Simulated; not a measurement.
Planning a run of the program on LaInO3 (Pnma). The input:

```yaml
crystal:
  lattice:
    - [5.9404, 0.0, 0.0]
    - [0.0, 8.2158, 0.0]
    - [0.0, 0.0, 5.7229]
  atoms:
    - { symbol: La, position: [0.9463878551, 0.25, 0.0153056088] }
    - { symbol: La, position: [0.5536121449, 0.75, 0.5153056088] }
    - { symbol: La, position: [0.4463878551, 0.25, 0.4846943912] }
    - { symbol: La, position: [0.0536121449, 0.75, 0.9846943912] }
    - { symbol: In, position: [0.0, 0.0, 0.5] }
    - { symbol: In, position: [0.5, 0.0, 0.0] }
    - { symbol: In, position: [0.5, 0.5, 0.0] }
    - { symbol: In, position: [0.0, 0.5, 0.5] }
    - { symbol: O, position: [0.044381747, 0.25, 0.6126999622] }
    - { symbol: O, position: [0.455618253, 0.75, 0.1126999622] }
    - { symbol: O, position: [0.544381747, 0.25, 0.8873000378] }
    - { symbol: O, position: [0.955618253, 0.75, 0.3873000378] }
    - { symbol: O, position: [0.1980525852, 0.0593550044, 0.195575952] }
    - { symbol: O, position: [0.3019474148, 0.9406449956, 0.695575952] }
    - { symbol: O, position: [0.6980525852, 0.4406449956, 0.304424048] }
    - { symbol: O, position: [0.8019474148, 0.5593550044, 0.804424048] }
    - { symbol: O, position: [0.8019474148, 0.9406449956, 0.804424048] }
    - { symbol: O, position: [0.6980525852, 0.0593550044, 0.304424048] }
    - { symbol: O, position: [0.3019474148, 0.5593550044, 0.695575952] }
    - { symbol: O, position: [0.1980525852, 0.4406449956, 0.195575952] }
kpoints:
  mp_grid: { grid: [4, 2, 4] }
hamiltonian:
  xc: r2scan
scf:
  occupations: { method: fixed }
gw:
  n_empty_bands: 453
  ecut_chi: 150
  qp_bands: [v1, c1]
  qp_kpoints: []
  bse:
    transition_bands: [v28, c10]
    qp_source: scissors
    spin: both
    broadening: 0.15
    e_max: 11
    de: 0.1
    n_excitons: 12
    scissors: 0.973
```

```sh
dft run input.yaml --threads 8 --pin off --max-ram 55296MiB --backend cuda --events-out ev --progress --plain --runs-dir out --devices 1 --max-vram 24GiB
```

Question: Estimate wall time and host memory on 1 × NVIDIA H100 80GB HBM3 with 8 threads of AMD EPYC 7R13 (Zen 3), shared host.

It took 39 s; on shared hardware allow 19 s to 77 s. Peak host memory was 5.7 GiB. The sizes that set the cost: 7101 plane waves a state, 18 irreducible k points, 537 bands summed, 1149 plane waves in the screening, 9184 rows in the electron-hole matrix and 8 SCF cycles.

The kernel grows as the square of the matrix size, and full diagonalisation as its cube.

[Paths, hosts, dates, memory and timing lines, banners, echoed tables and standing remarks are left out of the program output.]

[Logs are printed without paths, hosts, clocks, repeated set-up lines and the standing remarks that a program may print on its own settings, such as how far it seeks lower states.]

[Runs of the session that timed out or met a known fault of the program may be left out.]

[Cells called generated may have been cut or substituted from an entry of the Crystallography Open Database or the Materials Project.]

[Hosts, paths, dates, database ids (printed as entryN), source tags and the programs' standing remarks are cut or masked in the printed files.]
